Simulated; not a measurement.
**A short convergence ladder for LiBr (I4mm, 2 atoms in the cell)**

```
LiBr
1.0
    0.00000     2.74175     2.74175
    2.74175     0.00000     2.74175
    2.74175     2.74175     0.00000
Li Br
1 1
Direct
  0.00912   0.00912   0.99088
  0.50000   0.50000   0.50000
```

Base method: PBEsol, default PAW files made with PBE (plane waves).

Base settings: basis.ecutwfc = 420 eV; kpoints.mp_grid.grid = 8 8 8; hamiltonian.xc = pbesol; hamiltonian.pseudopotentials = {kind: paw} (the program's default PAW files); scf.occupations.method = fermi_dirac; scf.occupations.width = 0.02 eV.

**The width of Fermi-Dirac smearing**

The mesh stays at the base's, so the ladder's end is converged at best in this setting alone.

Only quantities that move along the ladder and can be compared are tabulated.

| scf.occupations.width | free energy less the last step's (meV/atom) | pressure (GPa) | gap on the mesh (eV) |
|---|---|---|---|
| 1 eV | -87.77 | 0.07 | 4.844 |
| 0.5 eV | -1.30 | -1.00 | 4.807 |
| 0.2 eV | 0.00 | -1.03 | 4.806 |
| 0.1 eV | 0.00 | -1.03 | 4.806 |

Widest scf.occupations.width that holds the gap on the mesh within 0.01 eV of the last step, with all finer ones: 0.5 eV; the step before is off by 0.038 eV.

Widest scf.occupations.width that holds the pressure within 1 GPa of the last step, with all finer ones: 0.5 eV; the step before is off by 1.1 GPa.

Widest scf.occupations.width that holds the free energy within 2 meV/atom of the last step, with all finer ones: 0.5 eV; the step before is off by 88 meV/atom.

On the base run: the starting cell has typed, rounded lattice constants, without a prior relaxation at this level. Its lattice was rescaled by up to half a per cent. One atom was moved a little off its site on purpose. The program's pressure includes its estimate of the finite-basis (Pulay) stress.

Keys are those of the program.
